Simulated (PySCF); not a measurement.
Gas-phase reaction: (CH₃)₃SiH + C₄H₈ (trans-2-butene) ⇌ vinylsilane + CH₃C(CH₃)₂CH₃

Computed with PySCF and rigid-rotor harmonic-oscillator thermochemistry at 1 bar. † marks an energy on the PBE0/def2-TZVP geometry and frequencies; other levels use their own. MP2 freezes the core. 6-31G* has spherical d functions here. All species are closed-shell singlets. B3LYP is the form with VWN-RPA correlation. MP2 isn't extrapolated to the basis-set limit; its ΔH°(298 K) is 61.7 kJ in def2-SVP and 83.6 kJ in def2-TZVPP. The harmonic model lacks anharmonicity and excited electronic states, which grow with temperature; levels with a mode under 35 cm⁻¹ are left out. Internal rotation in (CH₃)₃SiH, C₄H₈ (trans-2-butene), vinylsilane, CH₃C(CH₃)₂CH₃ is treated as a harmonic vibration of one conformer, which makes the entropy rough.

```json
[
 {"level": "B3LYP/6-31G*", "ΔE electronic, kJ": "90", "ΔH°(298 K), kJ": "85", "ΔS°(298 K), J/K": "-33", "ΔG°(2500 K), kJ": "175"},
 {"level": "B3LYP/def2-TZVP†", "ΔE electronic, kJ": "106", "ΔH°(298 K), kJ": "101", "ΔS°(298 K), J/K": "-32", "ΔG°(2500 K), kJ": "188"},
 {"level": "BLYP/def2-TZVP†", "ΔE electronic, kJ": "108", "ΔH°(298 K), kJ": "104", "ΔS°(298 K), J/K": "-32", "ΔG°(2500 K), kJ": "191"},
 {"level": "HF/def2-TZVP†", "ΔE electronic, kJ": "92", "ΔH°(298 K), kJ": "87", "ΔS°(298 K), J/K": "-32", "ΔG°(2500 K), kJ": "175"},
 {"level": "MP2/def2-SVP†", "ΔE electronic, kJ": "66", "ΔH°(298 K), kJ": "62", "ΔS°(298 K), J/K": "-32", "ΔG°(2500 K), kJ": "149"},
 {"level": "MP2/def2-TZVPP†", "ΔE electronic, kJ": "88", "ΔH°(298 K), kJ": "84", "ΔS°(298 K), J/K": "-32", "ΔG°(2500 K), kJ": "171"},
 {"level": "PBE/def2-SVP", "ΔE electronic, kJ": "95", "ΔH°(298 K), kJ": "90", "ΔS°(298 K), J/K": "-33", "ΔG°(2500 K), kJ": "181"},
 {"level": "PBE/def2-TZVP†", "ΔE electronic, kJ": "108", "ΔH°(298 K), kJ": "103", "ΔS°(298 K), J/K": "-32", "ΔG°(2500 K), kJ": "191"},
 {"level": "PBE0/def2-TZVP", "ΔE electronic, kJ": "106", "ΔH°(298 K), kJ": "101", "ΔS°(298 K), J/K": "-32", "ΔG°(2500 K), kJ": "189"},
 {"level": "r2SCAN/def2-TZVP†", "ΔE electronic, kJ": "105", "ΔH°(298 K), kJ": "101", "ΔS°(298 K), J/K": "-32", "ΔG°(2500 K), kJ": "188"},
 {"level": "LDA/def2-TZVP†", "ΔE electronic, kJ": "96", "ΔH°(298 K), kJ": "91", "ΔS°(298 K), J/K": "-32", "ΔG°(2500 K), kJ": "179"}
]
```
ΔH° is lowest at MP2/def2-SVP† and highest at BLYP/def2-TZVP†. No reference value is set beside these.
